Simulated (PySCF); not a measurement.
Gas-phase reaction: 4 CH2Cl + 3 C2H6 ⇌ 4 CH3Cl + 2 C3H7 (i-propyl)

Method: PySCF energies plus ideal-gas RRHO corrections (1 bar). † marks an energy on the PBE0/def2-TZVP geometry and frequencies; other levels use their own. 6-31G* has spherical d functions here. Open shells (unrestricted): CH2Cl (multiplicity 2), C3H7 (i-propyl) (multiplicity 2); the rest are closed-shell singlets. CH2Cl: computed as isolated molecules; such fragments, hydroxides, amides, oligomers or adducts are transient or little studied in the gas. Warning, point group unlike the PBE0 one: CH2Cl (HF/6-31G*).

HF/6-31G* gives ΔH°(298 K) = -271 kJ.

Question: What do PBE0/def2-SVP†, HF/def2-TZVP†, PBE/def2-SVP give?

Answer: PBE0/def2-SVP†: -353 kJ; HF/def2-TZVP†: -259 kJ; PBE/def2-SVP: -352 kJ. For scale, ΔH°(298 K) is -271 kJ at this level, -361 kJ at ωB97M-V/def2-TZVP†, and runs from -429 to -259 kJ over the 19 levels computed († marks an energy on the PBE0/def2-TZVP geometry).
